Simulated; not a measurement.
**Parameter sweep on MgSe (P1, 2 atoms in the cell)**

```xyz
2
Lattice="1.9129 1.1044 3.2739 -1.9129 1.1044 3.2739 0.0000 -2.2088 3.2739" Properties=species:S:1:pos:R:3 pbc="T T T"
Mg     0.0395     0.0148     7.5662
Se    -0.0395    -0.0148     2.2554
```

Base run A: PBEsol, default PAW files made with PBE, self-consistent single point.

Its settings: basis.ecutwfc = 420 eV; kpoints.mp_grid.grid = 11 11 11; hamiltonian.xc = pbesol; hamiltonian.pseudopotentials = {kind: paw} (the program's default PAW files); scf.occupations.method = methfessel_paxton; scf.occupations.width = 0.05 eV.

The starting cell was generated: these elements placed on a structure prototype, without a prior relaxation; it need not be a known phase or ordering of this composition. Its atoms were displaced at random. The program's pressure includes its estimate of the finite-basis (Pulay) stress.

Absolute energies have different zeros for different potentials, functionals, Hubbard and dispersion terms and are not compared across them.

```tsv
run	change	pressure (GPa)	largest force (eV/Å)	gap on the mesh (eV)
A	base	2.54	0.962	1.861
B	hamiltonian.xc: pbesol → lda [LDA (PW92)]	0.49	0.847	1.755
C	hamiltonian.xc: pbesol → pbe [PBE]	4.59	0.979	1.915
D	hamiltonian.xc: pbesol → rpbe [RPBE]	6.47	1.041	2.047
E	hamiltonian.xc: pbesol → revpbe [revPBE]	6.06	1.029	2.029
F	hamiltonian.xc: pbesol → blyp [BLYP]	6.91	0.898	1.990
G	basis.ecutwfc: 420 eV → 500 eV; hamiltonian.xc: pbesol → r2scan [r2SCAN]	3.43	0.958	2.575
```

Run C against A: The pressure goes from 2.54 to 4.59 GPa, the largest force goes from 0.962 to 0.979 eV/Å and the gap on the mesh goes from 1.861 to 1.915 eV.

Run B against A: The pressure goes from 2.54 to 0.49 GPa, the largest force goes from 0.962 to 0.847 eV/Å and the gap on the mesh goes from 1.861 to 1.755 eV.

Run F against A: The pressure goes from 2.54 to 6.91 GPa, the largest force goes from 0.962 to 0.898 eV/Å and the gap on the mesh goes from 1.861 to 1.990 eV.

Keys are those of the program.
